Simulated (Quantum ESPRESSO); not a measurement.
Field gradients of Rb2NaTlBr6 from PBE PAW (JTH datasets; density from pw.x of a modified build of Quantum ESPRESSO, gradients reconstructed from it by a script), 30 Ha, k-mesh 4×4×4 through Γ:

```yaml
crystal:
  lattice:
    - [0.00000, 5.69585, 5.69585]
    - [5.69585, 0.00000, 5.69585]
    - [5.69585, 5.69585, 0.00000]
  atoms:
    - { symbol: Rb, position: [0.75000, 0.75000, 0.75000] }
    - { symbol: Rb, position: [0.25000, 0.25000, 0.25000] }
    - { symbol: Na, position: [0.50000, 0.50000, 0.50000] }
    - { symbol: Tl, position: [0.00000, 0.00000, 0.00000] }
    - { symbol: Br, position: [0.75594, 0.24406, 0.24406] }
    - { symbol: Br, position: [0.24406, 0.75594, 0.75594] }
    - { symbol: Br, position: [0.24406, 0.75594, 0.24406] }
    - { symbol: Br, position: [0.75594, 0.24406, 0.75594] }
    - { symbol: Br, position: [0.24406, 0.24406, 0.75594] }
    - { symbol: Br, position: [0.75594, 0.75594, 0.24406] }
```
The cell comes from the Materials Project (a computed structure). It is Rb2NaTlBr6 in Fm-3m; whether this form has been observed was not checked. Stability against distortions was not tested.

Vzz is the sum of three terms, each taken along its main axis: the smooth valence density, the ions (nucleus and frozen core) with the augmentation charges of all other spheres, and the all-electron minus smooth density in the atom's own sphere. The split hangs on the datasets.  Cores are frozen. Against all-electron runs on small test molecules, this scheme's |Vzz| missed by −5 % on Br.

```csv
site,smooth valence density,ions and other spheres,own sphere,Vzz (a.u.)
"Br (atoms 5, 6, 7, 8, 9, 10)",-0.037,0.117,[?],[?]
```

Question: Fill in the missing entries.

Answer: 
- Br (atoms 5, 6, 7, 8, 9, 10), own sphere: 3.014
- Br (atoms 5, 6, 7, 8, 9, 10), Vzz (a.u.): 3.093
